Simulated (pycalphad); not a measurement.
All values are pycalphad results on the COST 507 light-alloy database (1999) (1 atm), not direct measurements. These are 1990s assessments: newer ones move some temperatures and phases. Diffusion is slow at the low end, where real alloys seldom reach equilibrium.

**Question.** How does the equilibrium phase assembly of Ti-43.5Mo (at.%) change on cooling from 2827 °C to 227 °C?

**Answer.** 
```csv
T (°C),phases above,phases below
2128.4,liquid,bcc + liquid
1987.6,bcc + liquid,bcc
391.0,bcc,bcc + hcp
```
Changes were sought between steps of 100 K, so a narrower field can be missed.
